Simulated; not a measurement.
## Moving the knobs of a GW run on SnGe (honeycomb monolayer)

Aim: change settings of a G0W0 run on SnGe (honeycomb monolayer) and see what moves.

Calculated with an electronic-structure code; G0W0 on PBEsol, plane waves, PAW; PAW set soft_1.

### Step 1. Starting point

The cell holds 2 atoms: 1 Sn and 1 Ge. Its edges and angles: a = 4.302 Å, b = 4.302 Å, c = 24.700 Å, α = 90.0°, β = 90.0°, γ = 120.0°. Vacuum lies along c.

The structure was relaxed with PBEsol. The runs that relaxed it are not among those shown. The Coulomb interaction is cut off across the vacuum.

### Step 2. The base run: 6×6×1 mesh, 356 empty bands, screening to 54 eV, PAW set soft_1 files

Now the one-shot GW correction: screening in the RPA, then the self-energy of the levels asked for. This step takes PAW set soft_1 files.

Contents of input.yaml:

```yaml
crystal:
  lattice:
    - [4.3015682182, 0.0, 0.0]
    - [-2.1507841091, 3.725267353, 0.0]
    - [0.0, 0.0, 24.7]
  atoms:
    - { symbol: Sn, position: [0.3333333333, 0.6666666667, 0.484847451] }
    - { symbol: Ge, position: [0.6666666667, 0.3333333333, 0.515152549] }
  periodic: [true, true, false]
kpoints:
  mp_grid: { grid: [6, 6, 1] }
hamiltonian:
  xc: pbesol
  pseudopotentials: { kind: paw, paw: { folder: soft_1 }, xc_functional: pbe }
scf:
  occupations: { method: fixed }
gw:
  n_empty_bands: 356
  ecut_chi: 54.0
  qp_bands: [v2, c2]
  qp_kpoints: band_edges
  screening: { model: contour_deformation }
```

Launch:

```
> dft run input.yaml --threads 8 --pin off --max-ram 17510MiB --backend cpu --events-out ev --progress --plain --runs-dir out
```

Numbers of over 12 decimals in the logs are rounded to 6 here.

The program printed:

```text
Engine: dft, aarch64-unknown-linux-gnu
Pseudopotentials: kind: paw
Pseudopotential: Sn, paw, valence charge 14, recommended cutoff 420 eV (normal), soft_1/Sn.paw
Pseudopotential: Ge, paw, valence charge 14, recommended cutoff 420 eV (normal), soft_1/Ge.paw
Functional definition: PBEsol
  exchange = pbesol_x
  correlation = pbesol_c
Crystal: 2 atoms, lattice volume = 395.805 Å³
Basis set: ecut = 420 eV, 7673 PW (Γ)
Bands: 18, of which v1, the nominal top of the filled ones, is band 14 counted from 1 (13 counted from 0)
Symmetry: 6 space group operations
Space group: P3m1 (ITA 156), of the structure as read, at distance tolerance 7.3e-5 Å
k-points: 7 of 36 (time reversal used)
Non-local potential: Sn, projectors of the file, l = 0: 2, l = 1: 2, l = 2: 2, l = 3: 1
Non-local potential: Ge, projectors of the file, l = 0: 2, l = 1: 2, l = 2: 3, l = 3: 1
PAW form: soft (Blöchl's): semilocal exchange-correlation on the pseudo side does not see the compensation charge
PAW frozen core: Sn, regenerated for the run's functional, and the local potential with it (the file was generated under x = pbe(κ = 0.804, μ = 0.219515), c = pbe(β = 0.066725))
PAW frozen core: Ge, regenerated for the run's functional, and the local potential with it (the file was generated under x = pbe(κ = 0.804, μ = 0.219515), c = pbe(β = 0.066725))
PAW one-centre angular grid: Sn, 590 points (default); XC on 64 Gauss nodes
PAW one-centre angular grid: Ge, 590 points (default); XC on 64 Gauss nodes
Initial density: superposition of atomic densities (neutral atoms: chi_scale 0, normalization atom)
Initial wavefunctions: pseudopotential atomic-orbital guess
Functional: x = pbesol(κ = 0.804, μ = 0.123457), c = pbesol(β = 0.046)
iter 1 solved again at ethr=2.78e-3 eV; its pass at ethr=3.10e-3 eV (dr2=7.78e-1 eV) is discarded
SCF iter   1: F=—  HF=-10202.366146 eV  |F-HF|=—  |Δ(HF+E_count)|=         —  Δρ=1.05e-2  dr2=7.92e-1  ethr=2.78e-3  ⟨swp⟩=1.0  Hψ=828  notcnv=0  defer=10
preconditioner: auto → Resta (q_TF=auto, 1.755 Å⁻¹)  ε∞=1.4  [insulator: Δε(μ)=0.355 eV  Ē_g=8.114 eV  n_scr=30 (ndim 8)  ℏωp=5.3 eV  f_vac=0.777  ε∞_Penn≈1.4  vacuum switching on, ρ_ref=4.8e-3 e/Å³]
SCF iter   2: F=—  HF=-10202.208550 eV  |F-HF|=—  |Δ(HF+E_count)|=   1.58e-1  Δρ=5.39e-3  dr2=3.25e-1  ethr=2.78e-3  ⟨swp⟩=3.6  Hψ=198  notcnv=0  defer=14
SCF iter   3: F=—  HF=-10202.182951 eV  |F-HF|=—  |Δ(HF+E_count)|=   2.56e-2  Δρ=3.46e-3  dr2=2.15e-1  ethr=1.16e-3  ⟨swp⟩=3.9  Hψ=252  notcnv=0  defer=14
SCF iter   4: F=—  HF=-10202.148782 eV  |F-HF|=—  |Δ(HF+E_count)|=   3.42e-2  Δρ=9.31e-4  dr2=2.33e-3  ethr=7.66e-4  ⟨swp⟩=3.0  Hψ=179  notcnv=0  defer=14
[...]
E_vxc        = -143.528174  (∫ρ·V_xc dr)
  E_paw        = -6265.946937  (= ΣΔE_a)
  E_vpaw       = -611.087208  (= ΣTr[D̂ρ^β])
  E_aug_tail   = 0.000309  (compensation charges beyond the density's cutoff)
  E_ewald      = 9670.943134
  E_core_change = 1.202777  (= ΣΔE_core)
  E_smearing   = -0.000000  (= −TS)
  E_closure    = 0.000000  (closes the sum)
  Σ components = -10202.149072   (vs F -10202.149072, Δ=0.00e0)
--- Band table (eV; the first three rows and the last of 7) ---
  k-point 0: bands = [... 10 lower, -14.8115, -7.7142, -4.7081, -4.7081, -4.0233, -2.1575, -0.7439, -0.7439]
  k-point 1: bands = [... 10 lower, -14.5397, -8.1465, -6.2086, -5.1982, -2.6424, -2.1071, -0.6548, 0.0921]
  k-point 2: bands = [... 10 lower, -13.7693, -9.9233, -6.0213, -5.8830, -3.1612, -2.4542, -0.0004, 0.9664]
  k-point 6: bands = [... 10 lower, -12.4490, -11.5689, -7.7227, -4.5012, -4.3037, -0.3604, 1.1199, 1.1798]
--- G₀W₀: contour deformation, 8 samples at zero and on the imaginary axis and 2 off it, 36 q-points, 356 empty bands' worth ---
  eigenvalues of the whole cell's RPA ε∞ on this k-mesh (on a slab, of 1 + 4πα/V) = 1.1316, 144.7646, 144.7646; static W/v taken at q = 0 is 0.146648
  gw.qp_kpoints: band_edges: 6 of 7 stored k-points solved, in 1 pass; an edge of the gap read off the rows below is read off those points alone
    valence top: of the k-points left out ik 4 came nearest to being solved in a further pass, in band 14 (counted from 1, as in the quasiparticle table): it holds the edge there only if its correction is more favourable than any solved in that band by at least 1.588 eV; those differ by 0.037 eV
    conduction bottom: of the k-points left out ik 4 came nearest to being solved in a further pass, in band 15 (counted from 1, as in the quasiparticle table): it holds the edge there only if its correction is more favourable than any solved in that band by at least 1.771 eV; those differ by 0.254 eV
  `?` marks the rows in doubt; gw_qp.tsv's column doubts and the gw_qp event give each row's grounds
    ik  band        ε_KS         Σx   Σc(E_QP)       V_xc       Z   E_QP_lin       E_QP  E_QP is
     0    13     -4.7081   -14.8337     1.0980   -13.7427  0.5838    -4.7012    -4.7012  root ?
     0    14     -4.7081   -14.8337     1.0980   -13.7427  0.5838    -4.7012    -4.7012  root ?
     0    15     -4.0233    -9.8812    -3.2628   -13.4356  0.5942    -3.6881    -3.7317  root ?
     0    16     -2.1575    -4.1987    -3.3019    -7.4093  0.5475    -2.2452    -2.2488  root ?
     1    13     -6.2086   -12.7006     1.6345   -11.0147  0.5558    -6.2606    -6.2601  root ?
     1    14     -5.1982   -14.6008     1.2738   -13.3189  0.5717    -5.2062    -5.2062  root ?
     1    15     -2.6424    -8.8211    -3.5873   -12.6307  0.5867    -2.3983    -2.4202  root ?
     1    16     -2.1071    -5.3620    -3.5961    -8.9211  0.5361    -2.1434    -2.1441  root ?
[...]
5    16     -1.2976    -7.6816    -4.1071   -11.9675  0.5861    -1.1054    -1.1188  root ?
     6    13     -7.7227   -13.8866     2.5533   -11.3481  0.4770    -7.7082    -7.7080  root ?
     6    14     -4.5012   -11.0926     0.0742   -11.0152  0.5621    -4.5044    -4.5044  root ?
     6    15     -4.3037    -8.3449    -2.3644   -10.7467  0.5681    -4.2660    -4.2662  root ?
     6    16     -0.3604    -3.9164    -3.6938    -7.5418  0.6017    -0.4270    -0.4289  root
[key lines of the parts left out:]
SCF converged after 8 iterations
Free energy (F): -10202.149072 eV
Fermi energy:    -4.501201 eV
```

It took 69 s on 8 threads of Arm Neoverse V2, shared host; peak memory 5.7 GiB.

This step gave:

```
bands summed                                 : 370
plane waves in the screening matrix          : 383
q-points in the mesh                         : 36
G0W0 gap on the mesh                         : 0.2382 eV
k of the valence top                         : 0.3333, 0.3333, 0
k of the conduction bottom                   : 0.3333, 0.3333, 0
starting gap on the mesh                     : 0.1975 eV
Z at the valence top                         : 0.5621
Z at the conduction bottom                   : 0.5681
least direct G0W0 gap on the computed points : 0.2382 eV
```

The gap on the mesh goes from 0.20 eV to 0.24 eV, a correction of +0.04 eV. The program marks an edge row as in doubt. Between the two edge states, bare exchange in place of the xc potential would open the gap by 2.48 eV, and correlation takes back 2.44 eV.

### Step 3. Variant: frequency model

Edit input.yaml of step 2 so:

```diff
@@ -21,2 +21,2 @@
   qp_kpoints: band_edges
-  screening: { model: contour_deformation }
+  screening: { model: godby_needs }
```

The program printed:

```text
[...]
Crystal: 2 atoms, lattice volume = 395.805 Å³
Basis set: ecut = 420 eV, 7673 PW (Γ)
Bands: 18, of which v1, the nominal top of the filled ones, is band 14 counted from 1 (13 counted from 0)
[... 1 set-up line left out ...]
[...]
k-points: 7 of 36 (time reversal used)
[...]
SCF iter   8: F=-10202.149072 eV  HF=-10202.149072 eV  |F-HF|=7.59e-8  |Δ(HF+E_count)|=   8.89e-7  Δρ=3.64e-6  dr2=4.93e-8  ethr=3.57e-10  ⟨swp⟩=14.6  Hψ=780  notcnv=0
SCF 1 converged in 8 iterations: F = -10202.149072 eV  dr2 = 4.93e-8
[...]
NSCF: frozen V_eff on 7 k-points
G₀W₀ screening: q 1/7
[... further progress lines ...]
SCF converged after 8 iterations
Free energy (F): -10202.149072 eV
[...]
Internal energy: -10202.149072 eV  (E = F + TS)
E sigma→0 (E₀):  -10202.149072 eV
Fermi energy:    -4.501201 eV
[...]
--- Band table (eV; the first three rows and the last of 7) ---
  k-point 0: bands = [... 10 lower, -14.8115, -7.7142, -4.7081, -4.7081, -4.0233, -2.1575, -0.7439, -0.7439]
  k-point 1: bands = [... 10 lower, -14.5397, -8.1465, -6.2086, -5.1982, -2.6424, -2.1071, -0.6548, 0.0921]
  k-point 2: bands = [... 10 lower, -13.7693, -9.9233, -6.0213, -5.8830, -3.1612, -2.4542, -0.0004, 0.9664]
  k-point 6: bands = [... 10 lower, -12.4490, -11.5689, -7.7227, -4.5012, -4.3037, -0.3604, 1.1199, 1.1798]
--- G₀W₀: ω_p = 33.6792 eV, 36 q-points, 356 empty bands' worth ---
[...]
GN-PPA: 2993402/4620121 pairs with Re ω̃² < 0 across q-mesh
[...]
0    13     -4.7081   -14.8337     1.0420   -13.7427  0.7250    -4.7571    -4.7571  root
     0    14     -4.7081   -14.8337     1.0420   -13.7427  0.7250    -4.7571    -4.7571  root
     0    15     -4.0233    -9.8812    -3.1928   -13.4356  0.7319    -3.6594    -3.6617  root
     0    16     -2.1575    -4.1987    -3.3470    -7.4093  0.7496    -2.2935    -2.2940  root
     1    13     -6.2086   -12.7006     1.4579   -11.0147  0.7120    -6.4378    -6.4367  root
     1    14     -5.1982   -14.6008     1.1976   -13.3189  0.7216    -5.2826    -5.2824  root
     1    15     -2.6424    -8.8211    -3.5529   -12.6307  0.7271    -2.3844    -2.3857  root
     1    16     -2.1071    -5.3620    -3.5938    -8.9211  0.7364    -2.1418    -2.1418  root
[...]
6    13     -7.7227   -13.8866     2.2870   -11.3481  0.6974    -7.9758    -7.9742  root
     6    14     -4.5012   -11.0926    -0.0272   -11.0152  0.7199    -4.6059    -4.6057  root
     6    15     -4.3037    -8.3449    -2.4408   -10.7467  0.7259    -4.3426    -4.3426  root
     6    16     -0.3604    -3.9164    -3.8281    -7.5418  0.7368    -0.5622    -0.5632  root
```

The job ended after 69 s (8 threads; peak memory 5.8 GiB; 8.8 min of CPU time).

The G0W0 gap on the mesh is 0.263 eV.

Against the base:

```
        setting                 base       variant
frequency model  contour deformation  plasmon pole
```

```
                                    quantity  variant   base
                    starting gap on the mesh    0.198  0.198
                        G0W0 gap on the mesh    0.263  0.238
least direct G0W0 gap on the computed points    0.263  0.238
                        Z at the valence top    0.720  0.562
                  Z at the conduction bottom    0.726  0.568
```

### Step 4. Outcome

| Quantity | Value |
| --- | --- |
| base | 0.24 eV, 69 s |
| frequency model | 0.26 eV, 69 s |

Frequency model: the gap moves by +0.02 eV. All runs here use a coarse mesh and modest cutoffs; they test settings and are not final values. The mesh in the plane is coarse for a sheet; gap and any exciton binding can still move on denser ones. The many-body steps are scalar-relativistic: spin-orbit coupling is not in them. The program marks a band-edge row as in doubt, so the gap is less sure than its digits.

[Paths, hosts, dates, memory and timing lines, banners, echoed tables and standing remarks are left out of the program output.]

[Logs are printed without paths, hosts, clocks, repeated set-up lines and the standing remarks that a program may print on its own settings, such as how far it seeks lower states.]

[Runs of the session that timed out or met a known fault of the program may be left out.]

[Cells called generated may have been cut or substituted from an entry of the Crystallography Open Database or the Materials Project.]

[Hosts, paths, dates, database ids (printed as entryN), source tags and the programs' standing remarks are cut or masked in the printed files.]
